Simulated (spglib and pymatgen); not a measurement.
Nb2AsC: one structure

A powder of Nb2AsC is hexagonal.

Simulated powder pattern, Cu Kα, λ = 1.54184 Å (kinematic, ideal powder, no thermal factors, no anomalous dispersion; the 18 strongest lines at most, above 1 %, up to 2θ = 90°):

| 2θ (°) | I/Imax (%) |
|---|---|
| 29.95 | 1.5 |
| 30.75 | 27 |
| 31.68 | 2.1 |
| 38.35 | 100 |
| 43.46 | 2.1 |
| 45.62 | 11 |
| 49.41 | 1.5 |
| 54.68 | 26 |
| 56.03 | 11 |
| 63.24 | 2.3 |
| 63.60 | 1.1 |
| 64.05 | 3.3 |
| 68.75 | 17 |
| 73.88 | 16 |
| 79.45 | 8.8 |
| 82.13 | 3.6 |
| 87.49 | 1.6 |
| 89.10 | 2.8 |

**Question.** Index the lines and give the lattice centring and cell parameters.

**Answer.** Centring P, a = 3.3572 Å, b = 3.3572 Å, c = 11.9320 Å, α = 90.00°, β = 90.00°, γ = 120.00°. Lines: 29.95° (0004), 30.75° (1 0 -1 0), 31.68° (1 0 -1 1), 38.35° (1 0 -1 3), 43.46° (1 0 -1 4), 45.62° (0006), 49.41° (1 0 -1 5), 54.68° (1 1 -2 0), 56.03° (1 0 -1 6), 63.24° (1 0 -1 7), 63.60° (1 1 -2 4), 64.05° (2 0 -2 0), 68.75° (2 0 -2 3), 73.88° (1 1 -2 6), 79.45° (1 0 -1 9), 82.13° (2 0 -2 6), 87.49° (1 1 -2 8), 89.10° (2 1 -3 0). The structure behind the pattern has space group P6₃/mmc (No. 194); the lines alone need not fix it.

The structure is the DFT-relaxed one (GGA, GGA+U or r2SCAN) of Materials Project entry mp-9989. Worked out with spglib and pymatgen to 0.01 Å.
